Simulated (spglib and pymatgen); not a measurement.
Given:

```yaml
crystal:
  lattice:
    - [7.09907, 0.00000, 0.00000]
    - [0.00000, 5.15978, 0.00000]
    - [0.00000, 0.00000, 8.11883]
  atoms:
    - { symbol: Ni, position: [0.90792, 0.75000, 0.37193] }
    - { symbol: Ni, position: [0.09208, 0.25000, 0.62807] }
    - { symbol: Ni, position: [0.59208, 0.25000, 0.87193] }
    - { symbol: Ni, position: [0.40792, 0.75000, 0.12807] }
    - { symbol: Ni, position: [0.23560, 0.99600, 0.37642] }
    - { symbol: Ni, position: [0.76440, 0.00400, 0.62358] }
    - { symbol: Ni, position: [0.26440, 0.00400, 0.87642] }
    - { symbol: Ni, position: [0.73560, 0.99600, 0.12358] }
    - { symbol: Ni, position: [0.73560, 0.50400, 0.12358] }
    - { symbol: Ni, position: [0.26440, 0.49600, 0.87642] }
    - { symbol: Ni, position: [0.76440, 0.49600, 0.62358] }
    - { symbol: Ni, position: [0.23560, 0.50400, 0.37642] }
    - { symbol: Sn, position: [0.56048, 0.75000, 0.40398] }
    - { symbol: Sn, position: [0.43952, 0.25000, 0.59602] }
    - { symbol: Sn, position: [0.93952, 0.25000, 0.90398] }
    - { symbol: Sn, position: [0.06048, 0.75000, 0.09602] }
    - { symbol: Sn, position: [0.09580, 0.75000, 0.64084] }
    - { symbol: Sn, position: [0.90420, 0.25000, 0.35916] }
    - { symbol: Sn, position: [0.40420, 0.25000, 0.14084] }
    - { symbol: Sn, position: [0.59580, 0.75000, 0.85916] }
```

### Question
What is the symmetry of this crystal? Give space group, standard cell and sites.

### Answer
Orthorhombic, point group mmm, Pearson symbol oP20; the primitive cell holds 20 atoms. Sites, in one of the equivalent choices of origin:

Space group Pnma (No. 62); a = 7.099 Å, b = 5.160 Å, c = 8.119 Å, α = β = γ = 90.00°

```csv
atom,site,symmetry,x,y,z
Ni,4c,.m.,0.0921,0.2500,0.6281
Ni,8d,1,0.2356,0.5040,0.3764
Sn,4c,.m.,0.0605,0.7500,0.0960
Sn,4c,.m.,0.4042,0.2500,0.1408
```

Structure: Materials Project mp-669720, relaxed with DFT. (spglib and pymatgen; tolerance 0.01 Å.)
